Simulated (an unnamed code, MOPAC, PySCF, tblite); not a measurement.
System: H₂P, doublet: symmetric bend, bond length relaxed. Scanned: H-P-H angle. Other coordinates (P-H bond length) were minimised at B3LYP/def2-TZVP.

Cartesian coordinates as functions of the variables (Å; names that start with a are angles):
```
P  0  0  0
H  r*sin(a/2)  0  r*cos(a/2)
H  -r*sin(a/2)  0  r*cos(a/2)
```

Computed with: GFN2-xTB, 300 K electronic temperature (tblite); UKS-B3LYP/LANL2DZ = unrestricted B3LYP/LANL2DZ, with its core potentials past Ne run with PySCF; UKS-BLYP/cc-pVDZ = unrestricted BLYP/cc-pVDZ run with the unnamed code; NEVPT2/cc-pVDZ = SC NEVPT2 on CASSCF(7,6)/cc-pVDZ, frozen core run with the unnamed code; PM3, unrestricted, heats of formation (MOPAC); FCI/cc-pVDZ = unnamed code with full CI/cc-pVDZ, frozen core.

Energies in kJ/mol, each method relative to its own lowest point.

| a / ° | GFN2-xTB | UKS-B3LYP/LANL2DZ | UKS-BLYP/cc-pVDZ | NEVPT2/cc-pVDZ | PM3 | FCI/cc-pVDZ |
|---|---|---|---|---|---|---|
| 180 | 265.8 | 280.5 | 298.3 | 315.9 | — | 314.8 |
| 169.43 | 253.0 | 268.7 | 282.3 | 300.6 | — | 296.0 |
| 161.76 | 227.0 | 245.3 | 252.9 | 267.4 | — | 262.8 |
| 147.65 | 160.3 | 177.6 | 178.8 | 187.1 | 107.6 | 184.0 |
| 140.13 | 125.3 | 138.0 | 138.7 | 144.6 | 80.5 | 142.4 |
| 129.83 | 82.1 | 88.5 | 89.6 | 92.7 | 47.6 | 91.6 |
| 118.41 | 42.9 | 44.2 | 45.9 | 46.7 | 19.9 | 46.4 |
| 108.15 | 17.2 | 16.5 | 18.4 | 18.1 | 4.6 | 17.9 |
| 101.79 | 6.7 | 5.7 | 7.4 | 6.8 | 0.0 | 6.7 |
| 90.23 | 0.0 | 0.0 | 0.0 | 0.0 | 1.2 | 0.0 |
| 81.60 | 6.8 | 8.4 | 5.7 | 6.5 | 9.1 | 7.0 |
| 70.20 | 33.9 | 36.9 | 28.6 | 29.9 | 31.2 | 32.0 |
| 60 | 77.5 | 78.4 | 63.4 | 66.0 | 67.3 | 69.1 |

Dashes: no converged value, or the column stops at the first point that the program doubted or that broke a chosen test of continuity, which isn't proof of a fault.
